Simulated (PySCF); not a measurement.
Gas-phase reaction: 3 ethylsilane + 3 H3SiCCH → 6 C2H4 + 2 c-Si3H6

Method: PySCF energies plus ideal-gas RRHO corrections (1 bar). † marks an energy on the PBE0/def2-TZVP geometry and frequencies; other levels use their own. CCSD(T) freezes the core. 6-31G* has spherical d functions here. All species are closed-shell singlets. B3LYP is the form with VWN-RPA correlation. c-Si3H6: computed as isolated molecules; such fragments, hydroxides, amides, oligomers or adducts are transient or little studied in the gas. CCSD(T) isn't extrapolated to the basis-set limit; its ΔH°(298 K) is 231.3 kJ in def2-SVP and 245.5 kJ in def2-TZVPP. The harmonic model lacks anharmonicity and excited electronic states, which grow with temperature; levels with a mode under 35 cm⁻¹ are left out. Internal rotation in ethylsilane is treated as a harmonic vibration of one conformer, which makes the entropy rough.

ΔH° and ΔS° at 298 K: B3LYP/6-31G* 197 kJ, 226 J/K; CCSD(T)/def2-TZVPP† 246 kJ, 230 J/K; HF/6-31G* 287 kJ, 224 J/K; HF/def2-TZVP† 284 kJ, 230 J/K; M06-2X/def2-TZVP† 260 kJ, 230 J/K.

### Question
With the heat capacities included, give log10 K (1 bar) at 500, 800, 1000, 2000, 2500 K from B3LYP/6-31G*, CCSD(T)/def2-TZVPP†, HF/6-31G*, HF/def2-TZVP†, M06-2X/def2-TZVP†.

### Answer
```csv
T (K),B3LYP/6-31G*,CCSD(T)/def2-TZVPP†,HF/6-31G*,HF/def2-TZVP†,M06-2X/def2-TZVP†
500,-8.9,-13.7,-18.3,-17.7,-15.3
800,-1.5,-4.4,-7.4,-6.9,-5.4
1000,0.9,-1.4,-3.9,-3.5,-2.2
2000,5.0,3.9,2.6,2.9,3.5
2500,5.7,4.8,3.7,4.0,4.5
```
